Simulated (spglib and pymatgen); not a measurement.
Simulated powder pattern, Co Kα, λ = 1.79026 Å (kinematic, ideal powder, no thermal factors, no anomalous dispersion; the 14 strongest lines at most, above 1 %, up to 2θ = 90°):

```csv
2θ (°),I/Imax (%)
15.67,32
32.54,100
42.99,70
48.28,7.4
50.18,49
52.90,10
56.93,19
61.09,18
68.17,19
72.19,14
79.28,7.7
82.89,16
87.38,12
89.29,19
```

Q: Which structure gives this pattern?
(A) Er(GeRh)2, I4/mmm (No. 139), a = b = 4.0924 Å, c = 10.2466 Å, α = β = γ = 90.00°
(B) Er(FeGe)2, I4/mmm (No. 139), a = b = 3.8853 Å, c = 10.8375 Å, α = β = γ = 90.00°
(C) Er(NiGe)2, I4/mmm (No. 139), a = b = 4.0142 Å, c = 9.6903 Å, α = β = γ = 90.00°
(D) Er(AlGe)2, P-3m1 (No. 164), a = b = 4.2222 Å, c = 6.5661 Å, α = β = 90.00°, γ = 120.00°

A: D, Er(AlGe)2, P-3m1 (No. 164), a = b = 4.2222 Å, c = 6.5661 Å, α = β = 90.00°, γ = 120.00°

Other candidates: Er(NiGe)2, DFT-relaxed, Materials Project mp-4865; Er(FeGe)2, DFT-relaxed, Materials Project mp-5451; Er(GeRh)2, DFT-relaxed, Materials Project mp-570680.

The structure is the DFT-relaxed one (GGA, GGA+U or r2SCAN) of Materials Project entry mp-13069. Analysis: spglib and pymatgen, 0.01 Å.
